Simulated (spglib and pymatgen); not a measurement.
CaTi2PbO6 in Amm2

```cif
data_Ca2O12Pb2Ti4
_chemical_formula_sum 'Ca2 Ti4 Pb2 O12'
_space_group_name_H-M_alt 'Amm2'
_space_group_IT_number 38
_space_group_name_Hall 'A 2 -2'
_cell_length_a 3.81842
_cell_length_b 7.66458
_cell_length_c 8.84367
_cell_angle_alpha 90.000
_cell_angle_beta 90.000
_cell_angle_gamma 90.000
loop_
_atom_site_label
_atom_site_type_symbol
_atom_site_symmetry_multiplicity
_atom_site_Wyckoff_symbol
_atom_site_fract_x
_atom_site_fract_y
_atom_site_fract_z
_atom_site_occupancy
Ca1 Ca 2 a 0.00000 0.00000 0.94636 1
Ti1 Ti 4 e 0.50000 0.24690 0.23306 1
Pb1 Pb 2 a 0.00000 0.00000 0.46949 1
O1 O 4 e 0.50000 0.21416 0.03527 1
O2 O 4 d 0.00000 0.24853 0.28593 1
O3 O 2 b 0.50000 0.50000 0.80229 1
O4 O 2 b 0.50000 0.50000 0.26535 1
```

### Question
Decompose the zone-centre vibrations into irreducible representations and say which are IR or Raman active.

### Answer
Point group mm2, 10 atoms in the primitive cell, 30 modes. Γ = 10A1 + 3A2 + 7B1 + 10B2. Acoustic: A1 + B1 + B2. IR active: 9A1 + 6B1 + 9B2. Raman active: 9A1 + 3A2 + 6B1 + 9B2. Silent: none. (Labels as in phonopy's character tables, standard setting.)

Structure: Materials Project mp-1228014, relaxed with DFT. (spglib and pymatgen; tolerance 0.01 Å.)
